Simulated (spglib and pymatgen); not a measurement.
Co7NiP4: monoclinic, a = 5.5203 Å, b = 3.4652 Å, c = 6.5209 Å, α = 90.00°, β = 90.23°, γ = 90.00°.

**Question.** Compute d for (211) and (-1 0 1) and their interplanar angle.

**Answer.** d(211) = 2.048 Å, d(-1 0 1) = 4.222 Å, angle between normals 111.3°; both lie in the zone [1 -3 1].

**Question.** Give the spacings of the planes (2 2 -1) and (3 -1 -2) and the angle between them.

**Answer.** d(2 2 -1) = 1.432 Å, d(3 -1 -2) = 1.457 Å, angle between normals 80.8°; both lie in the zone [-5 1 -8].

**Question.** Compute d for (2 -1 3) and (1 -2 3) and their interplanar angle.

**Answer.** d(2 -1 3) = 1.529 Å, d(1 -2 3) = 1.315 Å, angle between normals 26.5°; both lie in the zone [1 -1 -1].

Structure: Materials Project mp-1226111, relaxed with DFT. (spglib and pymatgen; tolerance 0.01 Å.)
